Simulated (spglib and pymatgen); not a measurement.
## CsPrS$_{2}$ structure problem

```
CELL_PARAMETERS angstrom
      4.26357     0.00000     0.00000
     -2.13179     3.69236     0.00000
      0.00000     0.00000    16.22379
ATOMIC_POSITIONS crystal
  Cs 0.66667 0.33333 0.75000
  Cs 0.33333 0.66667 0.25000
  Pr 0.00000 0.00000 0.00000
  Pr 0.00000 0.00000 0.50000
  S  0.33333 0.66667 0.90570
  S  0.66667 0.33333 0.09430
  S  0.66667 0.33333 0.40570
  S  0.33333 0.66667 0.59430
```

Problem. Give it as an XYZ file.

Solution. 
```xyz
8
Lattice="4.2636 0.0000 0.0000 -2.1318 3.6924 0.0000 0.0000 0.0000 16.2238" Properties=species:S:1:pos:R:3 pbc="T T T"
Cs     2.1318     1.2308    12.1678
Cs     0.0000     2.4616     4.0559
Pr     0.0000     0.0000     0.0000
Pr     0.0000     0.0000     8.1119
S      0.0000     2.4616    14.6939
S      2.1318     1.2308     1.5299
S      2.1318     1.2308     6.5820
S      0.0000     2.4616     9.6418
```

The structure is the DFT-relaxed one (GGA, GGA+U or r2SCAN) of Materials Project entry mp-9037. Worked out with spglib and pymatgen to 0.01 Å.
